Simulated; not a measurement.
DFT, PBE, plane waves, the program's default PAW files: InSe, atoms displaced (from the phase in space group 12, mp-21405), 4 atoms. Basis and mesh were picked for this test and aren't claimed converged.

```yaml
cell: 6.18, 6.18, 5.07 Å; 108.7, 108.7, 38.8°
distance_to_the_nearest_atom: 2.64 to 2.69 Å
task: relax
k mesh: 4×4×4
hamiltonian.xc: pbe
kind_of_files: paw
scf.occupations.method: fermi_dirac
scf.occupations.width: 0.05 eV
output.forces: true
relax.max_steps: 80
binding of workers (--pin): off
k-point pools (--kpoint-pools): 1
memory maximum (--max-ram): 8GiB
accuracy: medium (default)
basis.precision: auto (default)
basis.xc_grid: 2 (default)
scf.mixing.preconditioner: auto (default)
scf.convergence.dr2_threshold: 1e-07 (default)
scf.lower_state_search: light (default)
k-points after symmetry: 36
bands_at_the_start: 35
electrons: 58
plane waves at Γ: 2235
cutoff (eV): 420
FFT grid: 45×45×36
symmetry_operations: 1
```

One run each.

All on 4 threads. Base settings, kept where nothing else is said: relax.density_extrapolation = transplant (default), scf.eigensolver.kind = auto (default), scf.mixing.algorithm = auto (default). The settings tried:
- relax.density_extrapolation = second_order
- scf.mixing.algorithm = anderson
- relax.density_extrapolation = none
- scf.mixing.algorithm = broyden
- scf.eigensolver.kind = davidson
- the base settings

Task: Name the extremes by SCF iterations (all cycles of the run, searches included): fewest, most, and any that don't converge.

Result: Fewest SCF iterations (all cycles of the run, searches included), with those close behind: the base settings (23); relax.density_extrapolation = second_order (25). Most among those that reach the base run's result: relax.density_extrapolation = none (44). All converged.

```csv
setting,"SCF iterations (all cycles of the run, searches included)",applications of H to a band,geometry steps,end
the base settings,23,77207,5,converged
relax.density_extrapolation = second_order,25,84064,6,converged
scf.mixing.algorithm = broyden,27,85831,6,converged
scf.mixing.algorithm = anderson,27,85797,6,converged
scf.eigensolver.kind = davidson,32,142158,6,converged
relax.density_extrapolation = none,44,160518,6,converged
```

An iteration's cost differs between solvers, so these counts don't give the time.

Keys are those of the program.
